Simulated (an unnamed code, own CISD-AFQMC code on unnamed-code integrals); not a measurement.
H4N2Si, SMILES `N[Si]N` (lower singlet) (charge 0, multiplicity 1). This singlet lies 2.52 eV below the relaxed triplet at the level composite: frozen-core CCSD(T) with HF/cc-pVQZ and the correlation energy extrapolated as X^-3 from cc-pVTZ and cc-pVQZ, plus CCSDT(Q) minus CCSD(T) in cc-pVDZ // PBE0-D3(BJ)/def2-TZVP (unnamed code).

Z-matrix (Å, degrees):
```
Si
N 1 1.7162
H 2 1.0065 1 120.28
H 2 1.0093 3 111.96 1 -179.99
N 1 1.7162 2 100.13 3 -179.99
H 5 1.0065 1 120.28 2 179.99
H 5 1.0093 6 111.96 1 179.99
```
Charge 0, multiplicity 1.

Frozen-core energies in cc-pVDZ from the unnamed code at a geometry from PBE0-D3(BJ)/def2-TZVP; the HF reference has <S^2> = 0.00 and the T1 diagnostic is 0.014.

```json
[
 {"level": "HF", "energy (Ha)": "-400.19223"},
 {"level": "MP2", "energy (Ha)": "-400.62028"},
 {"level": "CCSD", "energy (Ha)": "-400.65266"},
 {"level": "CCSD(T)", "energy (Ha)": "-400.66533"}
]
```

Task: Estimate the energies of CCSDT, phaseless AFQMC, CISD trial (own CISD-AFQMC code on the unnamed code integrals; ±0.40 mHa) and CCSDT(Q), and give each level's difference from CCSDT(Q).

Result: 
```tsv
level	energy (Ha)	difference from CCSDT(Q) (mHa)
MP2	-400.62028	47.12
CCSD	-400.65266	14.74
CCSD(T)	-400.66533	2.07
CCSDT	-400.66615	1.25
phaseless AFQMC, CISD trial (own CISD-AFQMC code on the unnamed code integrals; ±0.40 mHa)	-400.66702	0.37
CCSDT(Q)	-400.66740	0.00
```
